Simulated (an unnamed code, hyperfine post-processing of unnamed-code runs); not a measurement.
# LiZnFeO3: isotropic lines and sites in a paramagnetic 7Li spectrum

Calculated values: DFT, PBEsol+U, plane-wave PAW, default files (PAW set soft_2), collinear spin, scalar-relativistic (unnamed code), contact and point-dipole shifts scaled to 340 K with Θ = 0 K (a pure Curie law); spin-only moments, above the ordering temperature.

```
Zn Fe O Li
1.0
     6.02687    0.00000    0.00000
     0.00000   -4.19719    0.00000
    -1.50672    2.09860   -4.54904
Zn Fe O Li
2 2 6 2
Cartesian
  0.0000 0.0000 -3.0555
  3.0134 0.0000 -3.0555
  1.5067 -2.0986 -1.4821
  4.5202 -2.0986 -1.4821
  1.5067 0.0000 -1.5724
  4.5202 0.0000 -1.5724
  0.0000 -2.0986 -2.8834
  3.0134 -2.0986 -2.8834
  0.0000 -2.0986 -0.0807
  3.0134 -2.0986 -0.0807
  0.0000 0.0000 -0.0240
  3.0134 0.0000 -0.0240
```

7Li MAS at 9.4 T (155.6 MHz), 30 kHz, 340 K; contact and dipolar shift alone, no orbital or quadrupolar part; lines under 1.5 % of the strongest are left out. NMR lines, with heights relative to the strongest:

| position (ppm) | intensity |
| --- | --- |
| -228.2 | 3.9 |
| -35.4 | 11 |
| 157.5 | 27 |
| 350.4 | 33 |
| 543.2 | 49 |
| 736.1 | 11 |
| 928.9 | 47 |
| 1121.8 | 84 |
| 1314.7 | 100 |
| 1507.5 | 30 |
| 1700.4 | 5.2 |

Q: Find the isotropic shifts among the lines and assign them to the Li sites.

Sidebands are spaced by 193 ppm (the spinning rate over the resonance of 155.6 MHz). An isotropic line need not be the tallest: it is the area-weighted centre of its own family of sidebands, and the one that stays put when the rate is changed. Isotropic shifts: 929 ppm for atom 11 and the 1 atom equivalent to it (7 Fe through links of 88 to 91° (10) and 175° (2)), reduced anisotropy -1026 ppm.

Wall times in the study that this comes from, which may hold more runs than are used here (unnamed code, LiZnFeO3, 12 atoms, k-mesh 4×6×6), all on 4 threads of Arm Neoverse V2, shared host:

| run | level | cutoff | runs | wall time |
| --- | --- | --- | --- | --- |
| relaxation of atoms and fields at the nuclei | PBEsol+U, spin-polarised | 420 eV | 1 | 63 s |
| SCF and fields at the nuclei | PBEsol+U, spin-polarised | 420 eV | 2 | 24 to 33 s each |
| SCF and fields at the nuclei | r2SCAN, spin-polarised | 500 eV | 1 | 69 s |
| SCF and fields at the nuclei | LDA+U, spin-polarised | 420 eV | 1 | 23 s |
| SCF and fields at the nuclei (altered settings) | PBEsol+U, spin-polarised | 420 eV | 2 | 32 to 53 s each |

[Logs are printed without paths, hosts, clocks, repeated set-up lines and the standing remarks that a program may print on its own settings, such as how far it seeks lower states.]

[Hosts, paths, dates, database ids (printed as entryN), source tags and the programs' standing remarks are cut or masked in the printed files.]
